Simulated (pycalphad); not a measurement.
Source of the numbers: pycalphad with the COST 507 light-alloy database (1999); pressure 1 atm. These are 1990s assessments: newer ones move some temperatures and phases. Phase fractions are per mole of atoms.

Task: Give the equilibrium state of Al-4.13Sn (at.%) at 500 K.

Result: 
```
T = 500.00 K, P = 101325 Pa, N = 1 mol of atoms
G = -16060 J/mol, H = 5232 J/mol, S = 42.58 J/(mol K)  (SER reference)
chemical potentials (J/mol): Al -15579, Sn -27220
phase             fraction      x(Al)      x(Sn)
FCC_A1              0.9583     1.0000   3.71e-05
BCT_A5              0.0417     0.0098     0.9902
```

Task: Give the equilibrium state of Al-4.13Sn (at.%) at 820 K.

Result: FCC_A1, fraction 0.935, with 0.17 Sn at.%; LIQUID, fraction 0.065, with 60.7 Sn at.%.

FCC_A1 is fcc; BCT_A5 is bct (Sn).
